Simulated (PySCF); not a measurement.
Gas-phase reaction: 5 C₃H₈ = 6 C₂H₆ + C₃H₄ (allene)

Energies from PySCF (xtb for GFN2), thermal terms from the rigid-rotor harmonic-oscillator model, ideal gas at 1 bar. 'Table' is the NASA 1993 thermochemical table (part measured, part estimated). † marks an energy on the PBE0/def2-TZVP geometry and frequencies; other levels use their own. MP2 and CCSD(T) freeze the core. 6-31G* has spherical d functions here. All species are closed-shell singlets. B3LYP is the form with VWN-RPA correlation. MP2 isn't extrapolated to the basis-set limit. CCSD(T) isn't extrapolated to the basis-set limit.

```json
[
 {"level": "table", "ΔH°(298 K), kJ": "211.2"},
 {"level": "B3LYP/def2-TZVP†", "ΔH°(298 K), kJ": "155.3"},
 {"level": "CCSD(T)/def2-TZVPP†", "ΔH°(298 K), kJ": "210.8"},
 {"level": "GFN2-xTB", "ΔH°(298 K), kJ": "[?]"},
 {"level": "HF/6-31G*", "ΔH°(298 K), kJ": "194.2"},
 {"level": "M06-2X/def2-TZVP†", "ΔH°(298 K), kJ": "208.5"},
 {"level": "MP2/def2-SVP†", "ΔH°(298 K), kJ": "[?]"},
 {"level": "PBE/def2-TZVP†", "ΔH°(298 K), kJ": "186.1"},
 {"level": "PBE0/def2-QZVP†", "ΔH°(298 K), kJ": "[?]"},
 {"level": "PBE0/def2-TZVP", "ΔH°(298 K), kJ": "[?]"},
 {"level": "ωB97M-V/def2-TZVP†", "ΔH°(298 K), kJ": "211.4"}
]
```

Q: Complete the blanks.

A: 
- GFN2-xTB, ΔH°(298 K), kJ: 264.0
- MP2/def2-SVP†, ΔH°(298 K), kJ: 246.7
- PBE0/def2-QZVP†, ΔH°(298 K), kJ: 213.8
- PBE0/def2-TZVP, ΔH°(298 K), kJ: 215.0
